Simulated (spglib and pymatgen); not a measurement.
Space group Fm-3m (No. 225); a = 7.2996 Å, b = 7.2996 Å, c = 7.2996 Å, α = 90.00°, β = 90.00°, γ = 90.00°

```csv
atom,site,symmetry,x,y,z
Y,4a,m-3m,0.0000,0.0000,0.0000
Mg,8c,-43m,0.2500,0.2500,0.2500
Mg,4b,m-3m,0.5000,0.5000,0.5000
```

### Question
List all atoms of the conventional cell.

### Answer
16 atoms, in fractional coordinates:

```csv
atom,x,y,z
Y,0.0000,0.0000,0.0000
Y,0.0000,0.5000,0.5000
Y,0.5000,0.0000,0.5000
Y,0.5000,0.5000,0.0000
Mg,0.2500,0.2500,0.2500
Mg,0.2500,0.2500,0.7500
Mg,0.2500,0.7500,0.2500
Mg,0.2500,0.7500,0.7500
Mg,0.7500,0.2500,0.2500
Mg,0.7500,0.2500,0.7500
Mg,0.7500,0.7500,0.2500
Mg,0.7500,0.7500,0.7500
Mg,0.0000,0.0000,0.5000
Mg,0.0000,0.5000,0.0000
Mg,0.5000,0.0000,0.0000
Mg,0.5000,0.5000,0.5000
```

Structure: Materials Project mp-865376, relaxed with DFT. Worked out with spglib and pymatgen to 0.01 Å.
